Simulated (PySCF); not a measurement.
Level of theory: PBE0-D3(BJ)/def2-TZVP (PySCF). Gas-phase values, no solvent. One relaxed conformer stands for a flexible species; it need not be the lowest. 

Reference species (SMILES): `Cl[C]Cl` (excited triplet) (neutral, multiplicity 3).

```yaml
highest_occupied_spin_orbital: -6.13 eV
```

Changed species: `[AlH2][C]Cl` (lower triplet) (X = AlH2, multiplicity 3; the reference has X = chloro, multiplicity 3).

Task: Give the shifts of the highest occupied spin orbital.

Result: the highest occupied spin orbital falls by 0.43 eV, to -6.56 eV.
